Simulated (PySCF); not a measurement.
Gas-phase reaction: AlCl + H + Cl → AlHCl2

Method: PySCF energies (xtb for GFN2) plus ideal-gas RRHO corrections (1 bar). † marks an energy on the PBE0/def2-TZVP geometry and frequencies; other levels use their own. MP2 and CCSD(T) freeze the core. 6-31G* has spherical d functions here. Open shells (unrestricted): H (multiplicity 2), Cl (multiplicity 2); the rest are closed-shell singlets. GFN2 has no spin-polarisation term. Spin-orbit splitting is ignored; it lowers the true energy and changes the entropy of Cl. AlHCl2: computed as isolated molecules; such fragments, hydroxides, amides, oligomers or adducts are transient or little studied in the gas. MP2 isn't extrapolated to the basis-set limit. CCSD(T) isn't extrapolated to the basis-set limit.

```tsv
level	ΔH°(298 K), kJ
CCSD(T)/def2-TZVPP†	-633
GFN2-xTB	-823
HF/6-31G*	[?]
MP2/def2-TZVPP†	-651
PBE/def2-TZVP†	[?]
```

Task: What belongs in the gaps?

Result: 
- HF/6-31G*, ΔH°(298 K), kJ: -504
- PBE/def2-TZVP†, ΔH°(298 K), kJ: -630
